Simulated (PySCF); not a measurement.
Gas-phase reaction: 2 SiCl + H₂ → SiHCl₂ + SiH

Computed with PySCF and rigid-rotor harmonic-oscillator thermochemistry at 1 bar. † marks an energy on the PBE0/def2-TZVP geometry and frequencies; other levels use their own. 6-31G* has spherical d functions here. Open shells (unrestricted): SiCl (multiplicity 2, electronic degeneracy 4), SiHCl₂ (multiplicity 2), SiH (multiplicity 2, electronic degeneracy 4); the rest are closed-shell singlets. Spin-orbit splitting is ignored; it lowers the true energy and changes the entropy of SiCl, SiH. B3LYP is the form with VWN-RPA correlation. SiHCl₂: computed as isolated molecules; such fragments, hydroxides, amides, oligomers or adducts are transient or little studied in the gas. The harmonic model lacks anharmonicity and excited electronic states, which grow with temperature; levels with a mode under 35 cm⁻¹ are left out.

ΔH° and ΔS° at 298 K: B3LYP/6-31G* -57 kJ, -113 J/K; B3LYP/def2-TZVP† -63 kJ, -113 J/K; HF/6-31G* -84 kJ, -115 J/K; PBE/def2-TZVP† -68 kJ, -113 J/K; ωB97X-V/def2-TZVP† -88 kJ, -113 J/K.

Question: With the heat capacities included, give log10 K (1 bar) at 500, 800, 1400, 1600, 2500 K from B3LYP/6-31G*, B3LYP/def2-TZVP†, HF/6-31G*, PBE/def2-TZVP†, ωB97X-V/def2-TZVP†.

Answer: 
```
T (K)  B3LYP/6-31G*  B3LYP/def2-TZVP†  HF/6-31G*  PBE/def2-TZVP†  ωB97X-V/def2-TZVP†
-----  ------------  ----------------  ---------  --------------  ------------------
500             0.0               0.7        2.7             1.1                 3.2
800            -2.3              -1.9       -0.7            -1.6                -0.3
1400           -3.9              -3.6       -3.0            -3.5                -2.7
1600           -4.1              -3.9       -3.4            -3.8                -3.1
2500           -4.7              -4.6       -4.3            -4.5                -4.0
```
